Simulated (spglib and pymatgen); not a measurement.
Total pair distribution g(r) of the ideal crystal, all pairs weighted alike, broadened by a Gaussian of σ = 0.08 Å:

```json
[
 {"r (Å)": "2.0", "g(r)": "0.00"},
 {"r (Å)": "2.1", "g(r)": "0.01"},
 {"r (Å)": "2.2", "g(r)": "0.33"},
 {"r (Å)": "2.3", "g(r)": "3.05"},
 {"r (Å)": "2.4", "g(r)": "5.84"},
 {"r (Å)": "2.5", "g(r)": "2.37"},
 {"r (Å)": "2.6", "g(r)": "0.61"},
 {"r (Å)": "2.7", "g(r)": "2.42"},
 {"r (Å)": "2.8", "g(r)": "2.97"},
 {"r (Å)": "2.9", "g(r)": "0.77"},
 {"r (Å)": "3.0", "g(r)": "0.04"},
 {"r (Å)": "3.1", "g(r)": "0.00"},
 {"r (Å)": "3.2", "g(r)": "0.00"},
 {"r (Å)": "3.3", "g(r)": "0.00"},
 {"r (Å)": "3.4", "g(r)": "0.00"},
 {"r (Å)": "3.5", "g(r)": "0.00"},
 {"r (Å)": "3.6", "g(r)": "0.00"},
 {"r (Å)": "3.7", "g(r)": "0.10"},
 {"r (Å)": "3.8", "g(r)": "1.26"},
 {"r (Å)": "3.9", "g(r)": "3.27"},
 {"r (Å)": "4.0", "g(r)": "1.78"},
 {"r (Å)": "4.1", "g(r)": "0.20"},
 {"r (Å)": "4.2", "g(r)": "0.00"},
 {"r (Å)": "4.3", "g(r)": "0.01"},
 {"r (Å)": "4.4", "g(r)": "0.31"},
 {"r (Å)": "4.5", "g(r)": "2.65"},
 {"r (Å)": "4.6", "g(r)": "4.82"},
 {"r (Å)": "4.7", "g(r)": "2.54"},
 {"r (Å)": "4.8", "g(r)": "1.60"},
 {"r (Å)": "4.9", "g(r)": "0.59"},
 {"r (Å)": "5.0", "g(r)": "0.05"},
 {"r (Å)": "5.1", "g(r)": "0.00"},
 {"r (Å)": "5.2", "g(r)": "0.00"},
 {"r (Å)": "5.3", "g(r)": "0.01"},
 {"r (Å)": "5.4", "g(r)": "0.20"},
 {"r (Å)": "5.5", "g(r)": "0.76"},
 {"r (Å)": "5.6", "g(r)": "0.58"},
 {"r (Å)": "5.7", "g(r)": "0.10"},
 {"r (Å)": "5.8", "g(r)": "0.05"},
 {"r (Å)": "5.9", "g(r)": "0.74"},
 {"r (Å)": "6.0", "g(r)": "2.75"}
]
```

Question: Pick the candidate that matches the pair distribution.
A) BeS, F-43m (No. 216), a = b = c = 4.8703 Å, α = β = γ = 90.00°
B) BeRh, Pm-3m (No. 221), a = b = c = 2.7679 Å, α = β = γ = 90.00°
C) Si2Rh3, P-3m1 (No. 164), a = b = 3.9695 Å, c = 5.0621 Å, α = β = 90.00°, γ = 120.00°
D) Be3Rh, P6₃/mmc (No. 194), a = b = 4.8089 Å, c = 3.7434 Å, α = β = 90.00°, γ = 120.00°

Answer: B, BeRh, Pm-3m (No. 221), a = b = c = 2.7679 Å, α = β = γ = 90.00°

Other candidates: Be3Rh, DFT-relaxed, Materials Project mp-864894; Si2Rh3, DFT-relaxed, Materials Project mp-1207013; BeS, DFT-relaxed, Materials Project mp-422.

Coordinates from mp-11276 of the Materials Project (computed, not measured). Worked out with spglib and pymatgen to 0.01 Å.
